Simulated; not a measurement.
Species: Si14H20 nanodot (charge 0, multiplicity 1).

Problem. Give a relaxed geometry from PBE-D3(BJ)/def2-SVP.

Solution. the end point of this relaxation.
Z-matrix (Å, degrees):
```
Si
H 1 1.5113
Si 1 2.3553 2 109.02
H 3 1.5113 1 109.02 2 61.42
Si 3 2.3553 4 109.02 1 -119.25
H 5 1.5113 3 109.02 4 -61.42
Si 1 2.3554 2 109.02 3 -119.26
H 7 1.5113 1 109.02 2 -61.42
Si 7 2.3553 8 109.02 1 119.26
H 9 1.5113 7 109.02 8 61.42
Si 9 2.3553 10 109.02 7 -119.25
H 11 1.5113 9 109.02 10 -61.42
Si 11 2.3556 12 110.11 9 -120.38
H 13 1.5092 11 109.84 12 59.48
H 13 1.5092 14 108.29 11 119.94
Si 1 2.3556 2 110.11 3 120.38
H 16 1.5092 1 109.84 2 -59.48
H 16 1.5092 17 108.29 1 -119.94
Si 7 2.3556 8 110.11 9 120.38
H 19 1.5092 7 109.84 8 -59.48
H 19 1.5092 20 108.29 7 -119.94
Si 5 2.3556 6 110.11 3 -120.38
H 22 1.5092 5 109.84 6 59.48
H 22 1.5092 23 108.29 5 119.94
Si 3 2.3557 4 110.12 5 -120.37
H 25 1.5092 3 109.83 4 -59.50
H 25 1.5092 26 108.30 3 -119.94
Si 9 2.3557 10 110.12 7 120.37
H 28 1.5092 9 109.83 10 59.50
H 28 1.5092 29 108.30 9 119.94
Si 13 2.3561 14 109.74 15 119.76
H 31 1.5112 13 109.47 14 -59.42
Si 16 2.3561 17 109.74 18 -119.76
H 33 1.5112 16 109.47 17 59.42
```
